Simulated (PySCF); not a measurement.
C5H2O5, SMILES c1(O)c(c(=O)c(c1=O)=O)O. Atoms are numbered in the order given.

```xyz
12

O      2.4691    -0.3319     0.0000
C      1.2868    -0.0840     0.0000
C      0.2206    -1.0973     0.0000
O      0.4941    -2.4044     0.0000
C     -1.0262    -0.5416     0.0000
O     -2.2031    -1.1564     0.0000
C     -0.9382     0.9458     0.0000
O     -1.8426     1.7348     0.0000
C      0.5724     1.2751     0.0000
O      1.0717     2.3611     0.0000
H      1.4621    -2.4982     0.0000
H     -2.0679    -2.1152     0.0000
```
Charge 0, spin multiplicity 1.

Geometry: ωB97X-D3(BJ)/def2-SVP. The values are those of a single conformer.

Level of theory: PySCF with HF/def2-SVP.

The molecule is in vacuum.

**Question.** Estimate the frontier levels, gap, dipole moment and polarisability. (The exact figures need the calculation; the answer reports its results.)

**Answer.** 
The highest occupied level comes out as -10.37 eV, the lowest empty level is 0.59 eV and the orbital gap is 10.96 eV. The dipole moment is 5.11 D and the quadrupole, principal values (traceless, Buckingham form, about the centre of nuclear charge) comes out as -11.89, 1.61, 10.28 D·Å. The mean static polarisability is 63.3 bohr³ (9.38 Å³) and the polarisability, principal values is 29.2, 69.8, 90.9 bohr³.
